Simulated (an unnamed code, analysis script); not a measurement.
# SrMn2P2: spin spirals and exchange, part 2 of 2

Spirals are solved in the crystal's own cell at each q. What do they say of the order in SrMn2P2?

unnamed code; PBE, PAW set soft_2.

So far. Step 6 (q = (0, 0, 0)): The largest moment is 2.56 μB, against 2.56 μB in the collinear run. Step 7 (q = (0, 0, 0.5)): The energy of the cell lies 17.1 meV above that at q = 0, and the largest moment is 2.55 μB against 2.56 μB.

### 8. q = (0.167, 0, 0)

Level of this step: unnamed-code DFT, spin spiral by the generalised Bloch theorem, no spin-orbit coupling; PBE, PAW default (unnamed code).

input.yaml reads:

```yaml
crystal:
  lattice:
    - [3.8517263772, 0.0, 0.0]
    - [-1.9258631886, 3.3356928911, 0.0]
    - [0.0, 0.0, 7.125747]
  atoms:
    - { symbol: Sr, position: [0.0, 0.0, 0.0] }
    - { symbol: Mn, position: [0.66666667, 0.33333333, 0.387774], spin: 2.56, spin_axis: [1.0, 0.0, 0.0] }
    - { symbol: Mn, position: [0.33333333, 0.66666667, 0.612226], spin: 2.56, spin_axis: [-1.0, 0.0, 0.0] }
    - { symbol: P, position: [0.66666667, 0.33333333, 0.705941] }
    - { symbol: P, position: [0.33333333, 0.66666667, 0.294059] }
kpoints:
  mp_grid: { grid: [12, 12, 4] }
hamiltonian:
  xc: pbe
scf:
  occupations: { method: fermi_dirac, width: 0.05 }
  max_iter: 120
  convergence: { dr2_threshold: 1.0e-08 }
basis:
  ecutwfc: 420.0
magnetization:
  noncollinear: true
  spin_spiral: { q: [0.16666667, 0.0, 0.0] }
checkpoint:
  read: start
```

On the command line:

```bash
dft run input.yaml --threads 1 --pin off --max-ram 2048MiB --backend cpu --events-out ev --progress --plain --runs-dir out
```

Numbers of over 12 decimals in the logs are rounded to 6 here.

Log:

```text
[...]
Crystal: 5 atoms, lattice volume = 91.553 Å³
Basis set: ecut = 420 eV, 1811 PW (Γ)
Bands: 60, of which v1, the nominal top of the filled ones, is band 50 counted from 1 (49 counted from 0)
Symmetry: 2 space group operations
k-points: 164 of 576
[...]
site 2: m = (-2.5531, +0.0376, +0.0000) μB, |m| = 2.5534 μB  (R = 0.94 Å)
  site 3: m = (+0.0191, -0.0007, +0.0000) μB, |m| = 0.0191 μB  (R = 0.94 Å)
  site 4: m = (-0.0191, -0.0007, +0.0000) μB, |m| = 0.0191 μB  (R = 0.94 Å)
Free energy (F): -12856.588608 eV
[...]
Internal energy: -12856.559211 eV  (E = F + TS)
E sigma→0 (E₀):  -12856.573910 eV
Entropy (-TS):   -0.029397 eV (-5.879 meV/atom)
Fermi energy:    11.096501 eV
[...]
[key lines of the parts left out:]
SCF converged after 14 iterations
Magnetization: |M| = 0.0913 μB,  M = (-0.0000, +0.0913, +0.0000) μB
```

Elapsed: 7.9 min, on 1 thread of Arm Neoverse V2, shared host; peak memory 1.4 GiB.

The energy of the cell lies 2.37 meV below that at q = 0, and the largest moment is 2.55 μB against 2.56 μB.

### 9. q = (0.333, 0, 0)

input.yaml, as its differences from that of step 8:

```diff
@@ -23,3 +23,3 @@
   noncollinear: true
-  spin_spiral: { q: [0.16666667, 0.0, 0.0] }
+  spin_spiral: { q: [0.33333333, 0.0, 0.0] }
 checkpoint:
```

Log:

```text
[...]
Crystal: 5 atoms, lattice volume = 91.553 Å³
Basis set: ecut = 420 eV, 1811 PW (Γ)
Bands: 60, of which v1, the nominal top of the filled ones, is band 50 counted from 1 (49 counted from 0)
Symmetry: 2 space group operations
k-points: 164 of 576
[...]
site 2: m = (-2.5180, +0.1062, +0.0000) μB, |m| = 2.5203 μB  (R = 0.94 Å)
  site 3: m = (+0.0039, -0.0052, +0.0000) μB, |m| = 0.0065 μB  (R = 0.94 Å)
  site 4: m = (-0.0039, -0.0052, +0.0000) μB, |m| = 0.0065 μB  (R = 0.94 Å)
Free energy (F): -12856.571258 eV
[...]
Internal energy: -12856.550497 eV  (E = F + TS)
E sigma→0 (E₀):  -12856.560877 eV
Entropy (-TS):   -0.020760 eV (-4.152 meV/atom)
Fermi energy:    11.100135 eV
[...]
[key lines of the parts left out:]
SCF converged after 14 iterations
Magnetization: |M| = 0.2735 μB,  M = (-0.0000, +0.2735, +0.0000) μB
```

Elapsed: 7.8 min, on 1 thread; peak memory 1.5 GiB.

The energy of the cell lies 15.0 meV above that at q = 0, and the largest moment is 2.52 μB against 2.56 μB.

### 10. q = (0.5, 0.167, 0)

input.yaml, as its differences from that of step 9:

```diff
@@ -23,3 +23,3 @@
   noncollinear: true
-  spin_spiral: { q: [0.33333333, 0.0, 0.0] }
+  spin_spiral: { q: [0.5, 0.16666667, 0.0] }
 checkpoint:
```

Log:

```text
[...]
Crystal: 5 atoms, lattice volume = 91.553 Å³
Basis set: ecut = 420 eV, 1811 PW (Γ)
Bands: 60, of which v1, the nominal top of the filled ones, is band 50 counted from 1 (49 counted from 0)
Symmetry: 1 space group operations
k-points: 292 of 576
[...]
site 2: m = (-2.1994, +0.5201, +0.0000) μB, |m| = 2.2601 μB  (R = 0.94 Å)
  site 3: m = (-0.0325, -0.0244, +0.0000) μB, |m| = 0.0406 μB  (R = 0.94 Å)
  site 4: m = (+0.0325, -0.0244, +0.0000) μB, |m| = 0.0406 μB  (R = 0.94 Å)
Free energy (F): -12856.470195 eV
[...]
Internal energy: -12856.443790 eV  (E = F + TS)
E sigma→0 (E₀):  -12856.456993 eV
Entropy (-TS):   -0.026405 eV (-5.281 meV/atom)
Fermi energy:    11.022325 eV
[...]
[key lines of the parts left out:]
SCF converged after 21 iterations
Magnetization: |M| = 1.0593 μB,  M = (-0.0002, +1.0593, +0.0000) μB
```

Run time: 23 min. Hardware: 1 thread; peak memory 1.8 GiB.

The energy of the cell lies 116 meV above that at q = 0, and the largest moment is 2.26 μB against 2.56 μB.

The other 3 runs of this kind were made alike; their results stand in the table below.

### 11. Side runs that gave no result

| changed | outcome |
| --- | --- |
| basis.ecutwfc; scf.mixing.preconditioner | cut off at the time limit |
| scf.max_iter | not converged |

### 12. E(q)

```
q (reciprocal lattice)  path length (1/Å)  E(q) − E(0) (meV a magnetic atom)  |m| Mn no. 2 (μB)  |m| Mn no. 3 (μB)
             (0, 0, 0)              0.000                               0.00               2.56               2.56
         (0.167, 0, 0)              0.314                              -1.19               2.55               2.55
         (0.333, 0, 0)              0.628                               7.49               2.52               2.52
           (0.5, 0, 0)              0.942                              42.48               2.39               2.39
       (0.5, 0.167, 0)              1.256                              58.02               2.26               2.26
     (0.333, 0.333, 0)              1.570                              60.64               2.30               2.30
     (0.167, 0.167, 0)              2.113                               0.85               2.54               2.54
             (0, 0, 0)              2.657                               0.00               2.56               2.56
           (0, 0, 0.5)              3.098                               8.55               2.55               2.55
```

### 13. What came out

```
lowest point of the path : q = (0.167, 0, 0), -1.19 meV a magnetic atom from q = 0
highest point            : 60.6 meV a magnetic atom
```

What this shows: The lowest point, q = (0.167, 0, 0), gains only 1.2 meV a magnetic atom, so little that mesh and basis steps could decide it. The moments change by at most 12 % from their size at q = 0, a modest change. At some q the unlocked sublattices turned against each other, and such points are left out of a fit. No spin model is given, since this treatment keeps to cells with one magnetic atom. States with other phases between the sublattices can lie lower than any point of this path. The 8 spiral runs took 81 min of wall time, added up. The mesh is modest for this system and can leave errors of some meV. Energies are free energies at a smearing of 0.05 eV, and with partly filled levels differences shift, at times strongly, as the smearing goes to zero.

[Logs and program files are shortened in this print: banners, set-up blocks, solver, clock and traceback lines can be left out without a mark of their own.]

[Logs are printed without paths, hosts, clocks, repeated set-up lines and the standing remarks that a program may print on its own settings, such as how far it seeks lower states.]

[Hosts, paths, dates, database ids (printed as entryN), source tags and the programs' standing remarks are cut or masked in the printed files.]
